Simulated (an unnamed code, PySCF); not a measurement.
Caution: the highest occupied level lies above zero, so the state may not be bound. This triplet is an excited state, 0.92 eV above the relaxed singlet at the level frozen-core CCSD(T)/aug-cc-pVDZ // PBE0-D3(BJ)/def2-TZVPD (unnamed code).

Z-matrix (Å, degrees):
```
C
O 1 1.2396
H 1 1.1292 2 118.01
Al 1 1.9781 3 108.08 2 179.99
F 4 1.7120 1 113.02 3 -0.02
```
Charge -1, spin multiplicity 3.

Question: Give the total energy and highest occupied spin orbital at the level PBE-D3(BJ)/def2-TZVPD // PBE0-D3(BJ)/def2-TZVPD in PySCF 2.14.0.

Answer: 
The total energy comes out as -12408.58 eV and the highest occupied spin orbital comes out as 1.37 eV.
